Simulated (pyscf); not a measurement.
H₃Si–Br (SMILES [SiH3]Br) + HS–GeH₃ (SMILES [SH][GeH3]) -> H₃Si–S–GeH₃ (SMILES [SiH3][S][GeH3]) + HBr (SMILES Br), a four-centre exchange (singlet surface; Br–Si, H–S broken, S–Si, Br–H formed). Optimised with ωB97X-D3(BJ)/def2-SVP in PySCF. Energies in eV from the separated reactants.

GFN2-xTB: tblite. 

### Question
In single points GFN2-xTB puts the saddle at 0.98 eV and the reaction energy at +0.66 eV. Should these be trusted to within a few kcal/mol? Compare with ωB97M-D3(BJ)/def2-TZVP.

### Answer
ωB97M-D3(BJ)/def2-TZVP gives ΔE‡ = 1.19 eV and ΔE = +0.30 eV. GFN2-xTB lies 0.21 eV under it in the barrier and 0.36 eV over it in the reaction energy, so on this step it does not hold to within 0.13 eV. ωB97M-D3(BJ)/def2-TZVP has limits of its own. On the reactant side the descent ends in a complex (not fully relaxed), 0.20 eV under the separated species and 1.23 eV under the saddle at ωB97X-D3(BJ)/def2-TZVP. On the product side the descent ends in a complex, 0.21 eV under the separated species and 0.96 eV under the saddle at ωB97X-D3(BJ)/def2-TZVP. At ωB97X-D3(BJ)/def2-TZVP the barrier from the zero used here is 1.03 eV. This is the saddle that the search found; another between the same sides may lie lower. In the def2 sets elements up to Kr have no core potential.
